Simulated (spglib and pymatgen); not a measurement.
```
CELL_PARAMETERS angstrom
      2.73617     1.57973     8.44128
     -2.73617     1.57973     8.44128
      0.00000    -3.15946     8.44128
ATOMIC_POSITIONS crystal
  Y  0.00000 0.00000 0.00000
  Y  0.14215 0.14215 0.14215
  Y  0.85785 0.85785 0.85785
  Al 0.07242 0.58107 0.58107
  Al 0.92758 0.41893 0.41893
  Al 0.58107 0.07242 0.58107
  Al 0.41893 0.92758 0.41893
  Al 0.58107 0.58107 0.07242
  Al 0.41893 0.41893 0.92758
  Al 0.50000 0.50000 0.50000
  Cu 0.33528 0.33528 0.33528
  Cu 0.66472 0.66472 0.66472
```

### Question
Compute the reciprocal basis b1, b2, b3 (a_i·b_j = 2π δ_ij).

### Answer
rows in 1/Å:
```
 1.1482   0.6629   0.2481
-1.1482   0.6629   0.2481
 0.0000  -1.3258   0.2481
```

Zone volume 1.133 Å⁻³.

### Question
How many irreducible k-points remain of a Γ-centred 7×7×7 mesh, with time reversal?

### Answer
44 of 343.

### Question
Which high-symmetry points and path would a band plot use?

### Answer
One answer among several that fit: the path of Hinuma et al. (seekpath, lattice type hR1): Γ–T, T–H_2, H_0–L, L–Γ, Γ–S_0, S_2–F, F–Γ.

| point | k1 | k2 | k3 |
|---|---|---|---|
| Γ | 0.0000 | 0.0000 | 0.0000 |
| T | 0.5000 | 0.5000 | 0.5000 |
| H_2 | 0.8100 | 0.1900 | 0.5000 |
| H_0 | 0.5000 | -0.1900 | 0.1900 |
| L | 0.5000 | 0.0000 | 0.0000 |
| S_0 | 0.3450 | -0.3450 | 0.0000 |
| S_2 | 0.6550 | 0.0000 | 0.3450 |
| F | 0.5000 | 0.0000 | 0.5000 |

Structure: Materials Project mp-865990, relaxed with DFT. Analysis: spglib and pymatgen, 0.01 Å.
